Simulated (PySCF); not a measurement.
Gas-phase reaction: Si2O2 + 4 ClO = 2 SiOCl2 + 4 O

Energies from PySCF (xtb for GFN2), thermal terms from the rigid-rotor harmonic-oscillator model, ideal gas at 1 bar. † marks an energy on the PBE0/def2-TZVP geometry and frequencies; other levels use their own. 6-31G* has spherical d functions here. Open shells (unrestricted): ClO (multiplicity 2, electronic degeneracy 4), O (multiplicity 3, electronic degeneracy 9); the rest are closed-shell singlets. GFN2 has no spin-polarisation term. Spin-orbit splitting is ignored; it lowers the true energy and changes the entropy of ClO, O. B3LYP is the form with VWN-RPA correlation. Si2O2, SiOCl2: computed as isolated molecules; such fragments, hydroxides, amides, oligomers or adducts are transient or little studied in the gas. The harmonic model lacks anharmonicity and excited electronic states, which grow with temperature; levels with a mode under 35 cm⁻¹ are left out.

ΔH° and ΔS° at 298 K: B3LYP/6-31G* 117 kJ, 70 J/K; BLYP/def2-TZVP† 276 kJ, 73 J/K; GFN2-xTB 1117 kJ, 77 J/K; PBE/def2-SVP 233 kJ, 71 J/K; PBE/def2-TZVP† 300 kJ, 73 J/K; PBE0/def2-SVP† 25 kJ, 73 J/K.

Q: With the heat capacities included, give log10 K (1 bar) at 500, 600, 1000, 1600, 2000 K from B3LYP/6-31G*, BLYP/def2-TZVP†, GFN2-xTB, PBE/def2-SVP, PBE/def2-TZVP†, PBE0/def2-SVP†.

A: 
```csv
T (K),B3LYP/6-31G*,BLYP/def2-TZVP†,GFN2-xTB,PBE/def2-SVP,PBE/def2-TZVP†,PBE0/def2-SVP†
500,-8.4,-24.9,-112.5,-20.5,-27.4,1.3
600,-6.3,-20.0,-93.0,-16.3,-22.1,1.9
1000,-1.8,-10.0,-53.7,-7.8,-11.2,3.1
1600,0.8,-4.2,-31.5,-2.9,-5.0,4.0
2000,1.8,-2.2,-24.0,-1.2,-2.8,4.4
```
